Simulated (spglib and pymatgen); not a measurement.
**MgAu₃ structure problem**

Space group Pm-3m (No. 221); a = b = c = 4.107 Å, α = β = γ = 90.00°

```tsv
atom	site	symmetry	x	y	z
Mg	1a	m-3m	0.0000	0.0000	0.0000
Au	3c	4/mm.m	0.0000	0.5000	0.5000
```

### Question
Compute the powder pattern for Ag Kα radiation (λ = 0.560885 Å).

### Answer
Simulated powder pattern, Ag Kα, λ = 0.560885 Å (kinematic, ideal powder, no thermal factors, no anomalous dispersion; the 30 strongest lines at most, above 1 %, up to 2θ = 30°):

| 2θ (°) | d (Å) | I/Imax (%) | hkl |
|---|---|---|---|
| 7.83 | 4.107 | 21 | (100) |
| 11.08 | 2.904 | 19 | (110) |
| 13.59 | 2.371 | 100 | (111) |
| 15.70 | 2.053 | 51 | (200) |
| 17.57 | 1.836 | 12 | (210) |
| 19.26 | 1.676 | 9.2 | (211) |
| 22.27 | 1.452 | 39 | (220) |
| 23.64 | 1.369 | 6.5 | (221)+(300) |
| 24.94 | 1.299 | 4.4 | (310) |
| 26.18 | 1.238 | 48 | (311) |
| 27.37 | 1.185 | 14 | (222) |
| 28.51 | 1.139 | 3.0 | (320) |
| 29.61 | 1.098 | 5.3 | (321) |

Coordinates from mp-1185846 of the Materials Project (computed, not measured). Analysis: spglib and pymatgen, 0.01 Å.
